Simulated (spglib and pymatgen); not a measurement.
```cif
data_F16Mn4Rb4
_chemical_formula_sum 'Rb4 Mn4 F16'
_space_group_name_H-M_alt 'P21/c'
_space_group_IT_number 14
_space_group_name_Hall '-P 2ybc'
_cell_length_a 6.01570
_cell_length_b 7.75649
_cell_length_c 7.80222
_cell_angle_alpha 90.000
_cell_angle_beta 90.819
_cell_angle_gamma 90.000
loop_
_space_group_symop_operation_xyz
  'x, y, z'
  '-x, -y, -z'
  '-x, y+1/2, -z+1/2'
  'x, -y+1/2, z+1/2'
loop_
_atom_site_label
_atom_site_type_symbol
_atom_site_symmetry_multiplicity
_atom_site_Wyckoff_symbol
_atom_site_fract_x
_atom_site_fract_y
_atom_site_fract_z
_atom_site_occupancy
Rb1 Rb 4 e 0.51796 0.29422 0.25338 1
Mn1 Mn 2 a 0.00000 0.00000 0.00000 1
Mn2 Mn 2 c 0.00000 0.00000 0.50000 1
F1 F 4 e 0.28644 0.06502 0.04619 1
F2 F 4 e 0.28716 0.05319 0.44885 1
F3 F 4 e 0.09613 0.76723 0.00151 1
F4 F 4 e 0.07784 0.48581 0.23500 1
```

Problem. Which lines does a powder of this crystal give with Cu Kα radiation (λ = 1.54184 Å)?

Solution. Simulated powder pattern, Cu Kα, λ = 1.54184 Å (kinematic, ideal powder, no thermal factors, no anomalous dispersion; the 30 strongest lines at most, above 1 %, up to 2θ = 90°):

| 2θ (°) | d (Å) | I/Imax (%) | hkl |
|---|---|---|---|
| 25.65 | 3.473 | 13 | (021) |
| 27.07 | 3.294 | 61 | (-1 0 2) |
| 27.36 | 3.259 | 100 | (120) |
| 27.43 | 3.252 | 57 | (102) |
| 29.62 | 3.016 | 8.8 | (-1 2 1) |
| 29.70 | 3.008 | 40 | (200) |
| 29.79 | 2.999 | 9.0 | (121)+(112) |
| 32.56 | 2.750 | 54 | (022) |
| 35.76 | 2.511 | 9.9 | (-1 2 2) |
| 36.05 | 2.492 | 9.2 | (122) |
| 37.88 | 2.375 | 7.7 | (130) |
| 39.77 | 2.266 | 8.0 | (221) |
| 41.82 | 2.160 | 9.7 | (023) |
| 44.41 | 2.040 | 15 | (-2 2 2) |
| 44.88 | 2.019 | 12 | (222) |
| 46.57 | 1.950 | 27 | (004) |
| 46.85 | 1.939 | 12 | (040) |
| 48.37 | 1.882 | 8.9 | (041) |
| 50.79 | 1.798 | 9.1 | (-1 4 1) |
| 50.91 | 1.794 | 13 | (-3 0 2) |
| 51.30 | 1.781 | 24 | (320) |
| 51.55 | 1.773 | 11 | (302) |
| 54.65 | 1.679 | 13 | (-1 2 4) |
| 55.06 | 1.668 | 15 | (124) |
| 55.15 | 1.665 | 7.4 | (142) |
| 55.81 | 1.647 | 8.3 | (-2 0 4) |
| 56.46 | 1.630 | 8.8 | (240) |
| 56.61 | 1.626 | 8.5 | (204) |
| 71.16 | 1.325 | 9.0 | (-4 2 2) |
| 71.85 | 1.314 | 8.1 | (422) |

The structure is the DFT-relaxed one (GGA, GGA+U or r2SCAN) of Materials Project entry mp-553981. Worked out with spglib and pymatgen to 0.01 Å.
